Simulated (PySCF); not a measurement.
Gas-phase reaction: C₂H₅OH + C₂H₂ (acetylene) → CH₃OH + C₃H₄ (propyne)

Energies from PySCF, thermal terms from the rigid-rotor harmonic-oscillator model, ideal gas at 1 bar. The comparison is the NASA 1993 polynomial table, which mixes measured and estimated data. † marks an energy on the PBE0/def2-TZVP geometry and frequencies; other levels use their own. MP2 freezes the core. 6-31G* has spherical d functions here. All species are closed-shell singlets. MP2 isn't extrapolated to the basis-set limit.

| level | ΔH°(298 K), kJ |
|---|---|
| table | -9.7 |
| BLYP/def2-TZVP† | ? |
| HF/6-31G* | -16.3 |
| HF/def2-TZVP† | -14.8 |
| MP2/def2-SVP† | -10.4 |
| PBE/def2-TZVP† | ? |
| PBE0/def2-SVP† | ? |
| ωB97M-V/def2-TZVP† | ? |

### Question
Complete the blanks.

### Answer

- BLYP/def2-TZVP†, ΔH°(298 K), kJ: -17.9
- PBE/def2-TZVP†, ΔH°(298 K), kJ: -18.7
- PBE0/def2-SVP†, ΔH°(298 K), kJ: -17.7
- ωB97M-V/def2-TZVP†, ΔH°(298 K), kJ: -11.3
